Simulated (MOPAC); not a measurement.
Job for MOPAC: PM3 on C3H7B (SMILES C=CBC), a point of a torsion scan.

```
PM3 1SCF PRECISE CHARGE=0 THREADS=1
C3H7B

C      1.65615817 1     0.59419900 1     0.25503920 1
C      1.06730121 1    -0.52740094 1    -0.15560586 1
B     -0.42784395 1    -0.67080317 1    -0.53966160 1
C     -1.54872504 1     0.19286143 1     0.14430760 1
H      1.10562885 1     1.51567446 1     0.36106240 1
H      2.71160190 1     0.65613002 1     0.47533278 1
H      1.70657997 1    -1.39886279 1    -0.26821922 1
H     -0.73094404 1    -1.48075254 1    -1.33414786 1
H     -1.18768099 1     1.09759687 1     0.62655597 1
H     -2.01856333 1    -0.41059895 1     0.92276371 1
H     -2.34695857 1     0.46574188 1    -0.54335603 1
```

Program output:

```
*******************************************************************************
 **                                                                           **
 **                              MOPAC v23.2.5                                **
 **                                                                           **
 *******************************************************************************
 ** MOPAC's Digital Object Identifier: https://doi.org/10.5281/zenodo.6511958 **
 **                                                                           **
 ** Please cite the open-source release paper for use of this MOPAC version:  **
 ** J. E. Moussa and J. J. P. Stewart (2026)                                  **
 ** MOPAC: An open-source semiempirical molecular orbital program             **
 ** J. Open Source Softw., 11(119), 8025, https://doi.org/10.21105/joss.08025 **
 *******************************************************************************

                              PM3 CALCULATION RESULTS

 *******************************************************************************
 *  PM3        - The PM3 Hamiltonian to be used
 *
 *
 *
 *                 CHARGE ON SYSTEM = 0
 *
 *
 *
 *  PRECISE    - TIGHTER CRITERIA TO BE USED
 *  1SCF       - DO 1 SCF AND THEN STOP
 *  THREADS=1  - MULTI-THREADING NOT USED
 *  T=         - A TIME OF 172800.0 SECONDS REQUESTED
 *  DUMP=N     - RESTART FILE WRITTEN EVERY 7200.0 SECONDS REQUESTED
 *******************************************************************************
PM3 1SCF PRECISE CHARGE=0 THREADS=1
 C3H7B

   ATOM   CHEMICAL          X               Y               Z
  NUMBER   SYMBOL      (ANGSTROMS)     (ANGSTROMS)     (ANGSTROMS)

     1       C          1.65615817  *   0.59419900  *   0.25503920  *
     2       C          1.06730121  *  -0.52740094  *  -0.15560586  *
     3       B         -0.42784395  *  -0.67080317  *  -0.53966160  *
     4       C         -1.54872504  *   0.19286143  *   0.14430760  *
     5       H          1.10562885  *   1.51567446  *   0.36106240  *
     6       H          2.71160190  *   0.65613002  *   0.47533278  *
     7       H          1.70657997  *  -1.39886279  *  -0.26821922  *
     8       H         -0.73094404  *  -1.48075254  *  -1.33414786  *
     9       H         -1.18768099  *   1.09759687  *   0.62655597  *
    10       H         -2.01856333  *  -0.41059895  *   0.92276371  *
    11       H         -2.34695857  *   0.46574188  *  -0.54335603  *



          CARTESIAN COORDINATES

    NO.       ATOM           X           Y           Z

     1         C          1.6562      0.5942      0.2550
     2         C          1.0673     -0.5274     -0.1556
     3         B         -0.4278     -0.6708     -0.5397
     4         C         -1.5487      0.1929      0.1443
     5         H          1.1056      1.5157      0.3611
     6         H          2.7116      0.6561      0.4753
     7         H          1.7066     -1.3989     -0.2682
     8         H         -0.7309     -1.4808     -1.3341
     9         H         -1.1877      1.0976      0.6266
    10         H         -2.0186     -0.4106      0.9228
    11         H         -2.3470      0.4657     -0.5434

  H: (PM3): J. J. P. STEWART, J. COMP. CHEM. 10, 209 (1989).
  B: (PM3): J. J. P. STEWART, J. MOL. MOD., 10, 155-164 (2004)
  C: (PM3): J. J. P. STEWART, J. COMP. CHEM. 10, 209 (1989).

           Empirical Formula: C3 H7 B  =    11 atoms



      MOLECULAR POINT GROUP   :   C1


      RHF CALCULATION, NO. OF DOUBLY OCCUPIED LEVELS = 11


 -------------------------------------------------------------------------------
 PM3 1SCF PRECISE CHARGE=0 THREADS=1
 C3H7B



     1SCF WAS SPECIFIED, SO BFGS WAS NOT USED
     SCF FIELD WAS ACHIEVED


                              PM3 CALCULATION
                                                       MOPAC v23.2.5 Linux




          FINAL HEAT OF FORMATION =         20.53494 KCAL/MOL =      85.91817 KJ/MOL


          COSMO AREA              =        110.96 SQUARE ANGSTROMS
          COSMO VOLUME            =         95.68 CUBIC ANGSTROMS

          IONIZATION POTENTIAL    =         10.662572 EV
          HOMO LUMO ENERGIES (EV) =        -10.663 -0.096
          NO. OF FILLED LEVELS    =         11
          MOLECULAR WEIGHT        =         53.8983         POINT GROUP:  C1

          MOLECULAR DIMENSIONS (Angstroms)

            Atom       Atom       Distance
            H    11    H     6     5.16362
            H     8    H     9     3.27103
            H     5    H    10     2.03762


          SCF CALCULATIONS        =          1





   ATOM   CHEMICAL          X               Y               Z
  NUMBER   SYMBOL      (ANGSTROMS)     (ANGSTROMS)     (ANGSTROMS)

     1       C          1.65615817  *   0.59419900  *   0.25503920  *
     2       C          1.06730121  *  -0.52740094  *  -0.15560586  *
     3       B         -0.42784395  *  -0.67080317  *  -0.53966160  *
     4       C         -1.54872504  *   0.19286143  *   0.14430760  *
     5       H          1.10562885  *   1.51567446  *   0.36106240  *
     6       H          2.71160190  *   0.65613002  *   0.47533278  *
     7       H          1.70657997  *  -1.39886279  *  -0.26821922  *
     8       H         -0.73094404  *  -1.48075254  *  -1.33414786  *
     9       H         -1.18768099  *   1.09759687  *   0.62655597  *
    10       H         -2.01856333  *  -0.41059895  *   0.92276371  *
    11       H         -2.34695857  *   0.46574188  *  -0.54335603  *

                             CARTESIAN COORDINATES

   1    C        1.656158170     0.594199000     0.255039200
   2    C        1.067301210    -0.527400940    -0.155605860
   3    B       -0.427843950    -0.670803170    -0.539661600
   4    C       -1.548725040     0.192861430     0.144307600
   5    H        1.105628850     1.515674460     0.361062400
   6    H        2.711601900     0.656130020     0.475332780
   7    H        1.706579970    -1.398862790    -0.268219220
   8    H       -0.730944040    -1.480752540    -1.334147860
   9    H       -1.187680990     1.097596870     0.626555970
  10    H       -2.018563330    -0.410598950     0.922763710
  11    H       -2.346958570     0.465741880    -0.543356030


           Empirical Formula: C3 H7 B  =    11 atoms



      MOLECULAR POINT GROUP   :   C1


                  EIGENVALUES
 -34.39683 -29.92273 -22.28777 -17.82630 -16.60824 -14.84794 -13.98449 -13.39413
 -12.09158 -11.51225 -10.66257  -0.09563   2.00151   3.46529   3.85421   3.88534
   4.06671   4.41973   4.43537   4.64684   4.96115   5.47195   5.69867


              NET ATOMIC CHARGES AND DIPOLE CONTRIBUTIONS

  ATOM NO.   TYPE          CHARGE      No. of ELECS.   s-Pop       p-Pop
    1          C          -0.033528        4.0335     1.18168     2.85185
    2          C          -0.209851        4.2099     1.17956     3.03029
    3          B          -0.045943        3.0459     1.08294     1.96300
    4          C          -0.179935        4.1799     1.11404     3.06590
    5          H           0.069342        0.9307     0.93066
    6          H           0.067727        0.9323     0.93227
    7          H           0.096096        0.9039     0.90390
    8          H           0.029593        0.9704     0.97041
    9          H           0.055958        0.9440     0.94404
   10          H           0.082760        0.9172     0.91724
   11          H           0.067780        0.9322     0.93222
 DIPOLE           X         Y         Z       TOTAL
 POINT-CHG.     0.139     0.563     0.430     0.722
 HYBRID         0.174     0.177     0.212     0.327
 SUM            0.313     0.740     0.642     1.028


          ATOMIC ORBITAL ELECTRON POPULATIONS

     Atom    s        px        py        pz
    1  C   1.18168   0.98266   0.97804   0.89114
    2  C   1.17956   1.03805   0.99094   1.00130
    3  B   1.08294   0.84066   0.57875   0.54360
    4  C   1.11404   1.03049   1.01579   1.01962
    5  H   0.93066
    6  H   0.93227
    7  H   0.90390
    8  H   0.97041
    9  H   0.94404
   10  H   0.91724
   11  H   0.93222

 **********************
 *                    *
 * JOB ENDED NORMALLY *
 *                    *
 **********************




 == MOPAC DONE ==
```

The run finished.

Cost: around 0.03 core-seconds (rough).
